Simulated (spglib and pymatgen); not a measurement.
Rb$_{2}$IrF$_{6}$: one structure

```cif
data_F6IrRb2
_chemical_formula_sum 'Rb2 Ir1 F6'
_space_group_name_H-M_alt 'P-3m1'
_space_group_IT_number 164
_space_group_name_Hall '-P 3 2"'
_cell_length_a 5.94636
_cell_length_b 5.94636
_cell_length_c 4.76187
_cell_angle_alpha 90.000
_cell_angle_beta 90.000
_cell_angle_gamma 120.000
loop_
_atom_site_label
_atom_site_type_symbol
_atom_site_symmetry_multiplicity
_atom_site_Wyckoff_symbol
_atom_site_fract_x
_atom_site_fract_y
_atom_site_fract_z
_atom_site_occupancy
Rb1 Rb 2 d 0.66667 0.33333 0.20960 1
Ir1 Ir 1 b 0.00000 0.00000 0.50000 1
F1 F 6 i 0.15909 0.31819 0.27457 1
```

Question: Treat the ions as point charges Rb +1, Ir +4, F -1: what are the Madelung potentials and the lattice sum per formula unit?

Answer: Ewald energy -119.79 eV per Rb2IrF6 (-11558 kJ/mol). Potentials: Rb (2d) -10.03 V, Ir (1b) -36.24 V, F (6i) 12.43 V (zero of potential: the cell average). This is the point-charge term alone, without repulsion, polarisation or covalency.

Coordinates from mp-554337 of the Materials Project (computed, not measured). Analysis: spglib and pymatgen, 0.01 Å.
